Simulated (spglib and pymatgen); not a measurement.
Space group P6₃/mmc (No. 194); a = b = 5.1768 Å, c = 8.5971 Å, α = β = 90.00°, γ = 120.00°

```csv
atom,site,symmetry,x,y,z
Sc,4f,3m.,0.3333,0.6667,0.0670
Os,6h,mm2,0.3455,0.1728,0.2500
Os,2a,-3m.,0.0000,0.0000,0.0000
```

### Question
Decompose the zone-centre vibrations into irreducible representations and say which are IR or Raman active.

### Answer
Point group 6/mmm, 12 atoms in the primitive cell, 36 modes. Γ = 2A1g + A2g + 2B1g + 2E1g + 3E2g + 3A2u + B1u + 3B2u + 4E1u + 3E2u. Acoustic: A2u + E1u. IR active: 2A2u + 3E1u. Raman active: 2A1g + 2E1g + 3E2g. Silent: A2g + 2B1g + B1u + 3B2u + 3E2u. (Labels as in phonopy's character tables, standard setting.)

### Question
State what symmetry allows for the dielectric, piezoelectric and elastic tensors.

### Answer
```
Quantity                                                                               Result
------------------------  -------------------------------------------------------------------
Point group                                                                             6/mmm
Centre of inversion                                                                       yes
Chiral (Sohncke) group                                                                     no
Spontaneous polarisation                                                            forbidden
Dielectric tensor                                       2 independent; non-zero ε11, ε22, ε33
Piezoelectric tensor                                                                 all zero
Elastic tensor            5 independent; non-zero C11, C12, C13, C22, C23, C33, C44, C55, C66
```

(Cartesian frame: a along x, b in the xy plane; Voigt indices.)

Structure: Materials Project mp-567612, relaxed with DFT. By spglib and pymatgen, symprec 0.01 Å.
